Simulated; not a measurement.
# What a tighter setting buys: basis.ecutwfc, LuZn (P1, 2 atoms in the cell)

```yaml
crystal:
  lattice:
    - [3.45579, 0.00000, 0.00000]
    - [0.00000, 3.45579, 0.00000]
    - [0.00000, 0.00000, 3.45579]
  atoms:
    - { symbol: Lu, position: [0.00132, 0.99956, 0.00093] }
    - { symbol: Zn, position: [0.49868, 0.50044, 0.49907] }
```

Computed with PBEsol, default PAW files made with PBE (plane waves).

Base settings: basis.ecutwfc = 420 eV; kpoints.mp_grid.grid = 7 7 7; kpoints.mp_grid.shift = 0.5 0.5 0.5; hamiltonian.xc = pbesol; hamiltonian.pseudopotentials = {kind: paw} (the program's default PAW files); scf.occupations.method = cold; scf.occupations.width = 0.1 eV.

Misses are taken against the tightest run, 840 eV, which need not be fully converged itself. The energy is the free energy per atom.

The count of work is k-points × plane waves × bands × iterations; it is no time, and leaves out set-up, grids and terms that scale otherwise. 

The program's pressure holds its estimate of the finite-basis (Pulay) stress, which hides part of the cutoff error; the uncorrected pressure shows it.

The starting cell comes from a database of computed structures (which also holds hypothetical and non-ambient phases and stackings), without a prior relaxation at this level. Its atoms were displaced at random from the sites of space group no. 221. The program's pressure includes its estimate of the finite-basis (Pulay) stress.

```csv
basis.ecutwfc,energy less reference (meV/atom),pressure less reference (GPa),largest difference in the force on any atom (eV/Å),uncorrected pressure less reference (GPa),count of work / reference
170 eV,19409.34,-2.74,0.134,-533.94,0.088
210 eV,5120.20,0.47,0.001,-199.56,0.13
250 eV,1006.68,2.75,0.019,-58.24,0.18
295 eV,104.59,0.17,0.000,-8.27,0.20
335 eV,12.40,0.04,0.000,-0.96,0.22
380 eV,3.15,-0.01,0.000,-0.13,0.32
420 eV,1.45,0.00,0.000,-0.06,0.35
485 eV,0.43,0.00,0.000,-0.01,0.44
545 eV,0.22,0.00,0.000,0.00,0.53
630 eV,0.11,0.00,0.000,0.00,0.65
735 eV,0.03,0.00,0.000,0.00,0.71
840 eV,0.00,0.00,0.000,0.00,1.0
```

Coarsest setting among those run that, with all tighter ones, holds the energy within 20 meV/atom of the reference: 335 eV, off by 12 meV/atom; it needs 0.22 of the reference's count of work.

Coarsest setting among those run that, with all tighter ones, holds the energy within 10 meV/atom of the reference: 380 eV, off by 3.2 meV/atom; it needs 0.32 of the reference's count of work.

The step from 170 eV to 545 eV: it takes the miss in the energy from 19000 to 0.22 meV/atom, for 6.0 times the count of work.

Keys are those of the program.
